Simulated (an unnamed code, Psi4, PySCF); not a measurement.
PH3 (SMILES P) and CH3NO (SMILES NC=O) are pulled apart as rigid monomers along the line of their centres of mass, from the B3LYP-D3(BJ)/def2-TZVP minimum. Starting geometry (charge 0, multiplicity 1):
```xyz
10

P      0.1640     0.5654    -0.2626
H      1.4398     0.9258    -0.7595
H      0.1494    -0.6993    -0.8989
H     -0.5472     1.2184    -1.2984
N     -0.5125     0.6899     3.3746
C      0.2585    -0.1715     4.0774
O      0.2219    -0.3264     5.2784
H     -1.1821     1.2609     3.8645
H     -0.4278     0.7636     2.3723
H      0.9493    -0.7390     3.4261
```

Interaction energies with rigid monomers; basis-set methods are counterpoise corrected unless marked otherwise.

Correlated levels freeze the cores. Rows in 3-21G carry no dispersion term and start afresh at each structure.

Codes used: unnamed code; Psi4 for SAPT; PySCF for 3-21G rows, the dispersion terms. Values without a source in brackets are computed.

```
P1···H9 (Å)  HF/3-21G (no counterpoise) (kcal/mol)  HF/aug-cc-pV(D+d)Z (kcal/mol)  r2SCAN-D3(BJ)/def2-TZVPPD (kcal/mol)  MP2/aug-cc-pV(D+d)Z (kcal/mol)  SAPT0/jun-cc-pV(D+d)Z (kcal/mol)
-----------  -------------------------------------  -----------------------------  ------------------------------------  ------------------------------  --------------------------------
2.45                                         -1.11                              …                                 -2.15                           -1.47                             -1.46
2.71                                         -2.70                          -1.08                                 -2.75                               …                             -2.45
3.10                                         -2.81                          -1.66                                 -2.39                           -2.28                             -2.41
3.77                                         -1.82                          -1.25                                 -1.41                           -1.40                             -1.56
4.84                                         -0.81                          -0.62                                 -0.62                           -0.60                             -0.72
```

Question: Some entries are withheld; supply them.

Answer: 
- 2.71, MP2/aug-cc-pV(D+d)Z (kcal/mol): -2.40
- 2.45, HF/aug-cc-pV(D+d)Z (kcal/mol): 0.70
